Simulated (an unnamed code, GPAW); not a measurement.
# What relaxation does to the transmission of 10 junctions

A junction put together from bond lengths is quick to compute. How far is its transmission from that of the relaxed structure, and is geometry or basis the larger error?

**Method.** Relaxation with plane waves (unnamed code, PBE, force components under 0.03 eV/Å), lead ends held. Transmission: GPAW 26.7.0 in a basis of numerical atomic orbitals with PAW setups; lead and junction are solved self-consistently in repeated cells 9 Å or more across, their Hamiltonian and overlap matrices go into Green's functions with semi-infinite leads (ASE), and T is the Landauer transmission at zero bias, at the junction cell's Fermi level, for one spin or as the mean of both where a run is spin-polarised.

The runs side by side:

| junction | largest move (Å) | T as built, dzp | T relaxed, dzp | T relaxed, sz |
| --- | --- | --- | --- | --- |
| ethane-1,2-diamine between two Ir chains | 1.36 | 0.0651 | 0.0343 | 0.0693 |
| BN in line between two Al chains | 1.28 | 1.35 | 0.148 | 0.158 |
| benzene-1,4-diamine between two Pd chains | 1.15 | 0.426 | 0.07 | 0.123 |
| methoxybenzenedithiol between two Pt chains | 1.06 | 0.925 | 0.379 | 0.338 |
| propane-1,3-diamine between two Ag chains | 0.98 | 0.00439 | 0.00149 | 0.00153 |
| Ga chain with two Ti atoms in line | 0.96 | 2.55 | 0.281 | 0.257 |
| ethene-1,2-dithiol between two Cu chains | 0.92 | 0.00134 | 0.492 | 0.897 |
| benzoquinonedithiol between two Pt chains | 0.87 | 0.277 | 0.992 | 0.429 |
| C6 chain between two Au chains | 0.76 | 6.4e−05 | 0.0758 | 0.0254 |
| benzoquinonedithiol between two Pd chains | 0.71 | 0.748 | 0.326 | 0.0332 |

What this shows: Relaxation raises T in 3 junctions, lowers it in 7 and leaves it within 5 % in 0. The largest change as a ratio is for C6 chain between two Au chains, from 6.4e−05 to 0.0758. Moves over 0.6 Å, in 10 junctions, go beyond an adjustment of bond lengths: chain atoms buckled, a molecule turned or bonds were remade. In 8 of 10 cases the geometry matters more than the step from dzp to the minimal basis. The largest move doesn't predict the size of the change (r = −0.38).

**Limits.** The cell length was held, so a junction may stay under tension or compression; one local minimum was found. An evenly spaced straight chain is an idealisation of an electrode: free chains dimerise or zigzag, and their density of states has sharper edges than a bulk metal's. No run was spin-polarised, so magnetic states weren't tested. Spin-orbit coupling is left out, which matters for the heavier atoms here. Junctions whose dzp lead is shut at the Fermi level or whose end layer misses the lead by over 0.25 eV were left out, as were moves over 1.5 Å.

Measured cost of this study's runs, whether or not they are used above, on shared hosts:

| program | run | level | formula | atoms | k-mesh | cutoff | hardware | runs | wall time |
| --- | --- | --- | --- | --- | --- | --- | --- | --- | --- |
| unnamed code | relaxation of atoms | PBE | various | 18 to 32 | 1×1×2 to 1×1×3 | 420 eV | 4 threads of Arm Neoverse V1 | 5 | 3.5 to 13 min each |
| unnamed code | relaxation of atoms | PBE | Al14BN | 16 | 1×1×2 | 420 eV | 4 threads of Intel Xeon Platinum 8488C (Sapphire Rapids) | 1 | 61 s |
| unnamed code | relaxation of atoms | PBE | H4Pd8C3N | 32 | 1×1×2 | 420 eV | 4 threads of Arm Neoverse N1 | 1 | 13 min |
| unnamed code | relaxation of atoms | PBE | TiGa6; HPt8C3SO | 14 to 28 | 1×1×2 | 420 eV | 4 threads of Arm Neoverse V2 | 2 | 2.1 to 5.6 min each |
| unnamed code | relaxation of atoms | PBE | Au2C | 18 | 1×1×2 | 420 eV | 4 threads of Intel Xeon 6975P-C (Granite Rapids) | 1 | 79 s |
